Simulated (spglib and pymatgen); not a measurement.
Space group I4/mmm (No. 139); a = 4.112 Å, b = 4.112 Å, c = 10.525 Å, α = 90.00°, β = 90.00°, γ = 90.00°

```json
[
 {"atom": "Ce", "site": "2a", "symmetry": "4/mmm", "x": "0.0000", "y": "0.0000", "z": "0.0000"},
 {"atom": "Mn", "site": "4d", "symmetry": "-4m2", "x": "0.0000", "y": "0.5000", "z": "0.2500"},
 {"atom": "Si", "site": "4e", "symmetry": "4mm", "x": "0.0000", "y": "0.0000", "z": "0.3854"}
]
```

Question: List the spots of the zero-order Laue zone for the beam along [111].

Answer: one of each Friedel pair, out to 0.86 1/Å (kinematic intensities, thin crystal, no double diffraction; above 0.5 % of the strongest):

```csv
hkl,g (1/Å),d (Å),I (%)
1 0 -1,0.261,3.830,7.7
0 1 -1,0.261,3.830,7.7
1 -1 0,0.344,2.908,16
1 1 -2,0.393,2.545,100
2 -1 -1,0.552,1.812,2.9
1 -2 1,0.552,1.812,2.9
2 1 -3,0.614,1.629,17
1 2 -3,0.614,1.629,17
2 -2 0,0.688,1.454,51
3 0 -3,0.783,1.277,9.6
0 3 -3,0.783,1.277,9.6
2 2 -4,0.786,1.273,12
3 -1 -2,0.792,1.262,24
1 -3 2,0.792,1.262,24
3 1 -4,0.858,1.166,1.7
1 3 -4,0.858,1.166,1.7
```

Structure: Materials Project mp-2965, relaxed with DFT. (spglib and pymatgen; tolerance 0.01 Å.)
